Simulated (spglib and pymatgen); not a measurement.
Y5Ni2Bi in I4/mcm

Space group I4/mcm (No. 140); a = 7.7134 Å, b = 7.7134 Å, c = 13.6533 Å, α = 90.00°, β = 90.00°, γ = 90.00°

```
atom  site  symmetry       x       y       z
----  ----  --------  ------  ------  ------
Y       4c     4/m..  0.0000  0.0000  0.0000
Y      16l       ..m  0.1550  0.3450  0.1362
Ni      8h      m.2m  0.3681  0.1319  0.0000
Bi      4a       422  0.0000  0.0000  0.2500
```

**Question.** How many optical modes are there at Γ, of which symmetry, and which show in IR and Raman spectra?

**Answer.** Point group 4/mmm, 16 atoms in the primitive cell, 48 modes. Γ = 3A1g + 3A2g + 2B1g + 3B2g + 5Eg + 2A1u + 5A2u + 3B1u + B2u + 8Eu. Acoustic: A2u + Eu. IR active: 4A2u + 7Eu. Raman active: 3A1g + 2B1g + 3B2g + 5Eg. Silent: 3A2g + 2A1u + 3B1u + B2u. (Labels as in phonopy's character tables, standard setting.)

Structure: Materials Project mp-1189582, relaxed with DFT. (spglib and pymatgen; tolerance 0.01 Å.)
